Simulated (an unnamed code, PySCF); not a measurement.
Breaking a bond: AlN, triplet.

Levels: NEVPT2 = SC NEVPT2 on CASSCF(8,8)/def2-SVP, frozen core (unnamed code); UKS-B3LYP/6-31G* = unrestricted B3LYP/6-31G*, spherical d (PySCF); UHF/def2-SVP (unnamed code).

Total energies in hartree (comparable only within one method and basis):

```csv
R / Å,NEVPT2,UKS-B3LYP/6-31G*,UHF
1.87,-296.30380,-297.04240,-296.16004
1.90,-296.30468,-297.04254,-296.16052
1.96,-296.30493,-297.04282,-296.16002
2.06,-296.30202,-297.04016,-296.15596
2.24,-296.29090,-297.02941,-296.14319
2.38,-296.28030,-297.01881,-296.13283
2.67,-296.26005,-296.99709,-296.12294
2.99,-296.24517,-296.97941,-296.12397
3.17,-296.24024,-296.97277,-296.12472
3.61,-296.23441,-296.96254,-296.12570
3.96,—,-296.95777,-296.12595
4.35,—,-296.95435,-296.12600
4.86,—,-296.95171,-296.12597
5.41,—,-296.95027,-296.12593
6.28,—,-296.94952,-296.12588
7.23,—,-296.94941,-296.12587
```

A dash means that the run gave no value there, or that the column was ended at a point which the program doubted or which failed a test of continuity chosen for this set; such a test can also cut sound points.

The scan ran from 1.44 to 7.23 Å; beyond the distances shown full CI changes its symmetry label. The unrestricted determinant behind UKS-B3LYP/6-31G* is spin-contaminated at 2.67 to 7.23 Å (<S²> up to 3.0, against 2.00 for a pure triplet). The unrestricted determinant behind UHF is spin-contaminated at 2.38 to 7.23 Å (<S²> up to 3.0, against 2.00 for a pure triplet).
